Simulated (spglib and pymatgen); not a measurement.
Li₅Mg structure problem

```
CELL_PARAMETERS angstrom
      3.06219     0.00000     0.00000
     -1.53109     2.65193     0.00000
      0.00000     0.00000    15.32283
ATOMIC_POSITIONS crystal
  Li 0.66667 0.33333 0.16976
  Li 0.66667 0.33333 0.83024
  Li 0.00000 0.00000 0.33337
  Li 0.00000 0.00000 0.66663
  Li 0.66667 0.33333 0.50000
  Mg 0.00000 0.00000 0.00000
```

Q: Compute the reciprocal basis b1, b2, b3 (a_i·b_j = 2π δ_ij).

A: rows in 1/Å:
```
2.0519  1.1846  0.0000
0.0000  2.3693  0.0000
0.0000  0.0000  0.4101
```

Zone volume 1.993 Å⁻³.

Q: Reduce the Γ-centred 12×12×2 Monkhorst–Pack mesh by symmetry and time reversal: how many points are left?

A: 38 of 288.

Structure: Materials Project mp-1094590, relaxed with DFT. Analysis: spglib and pymatgen, 0.01 Å.
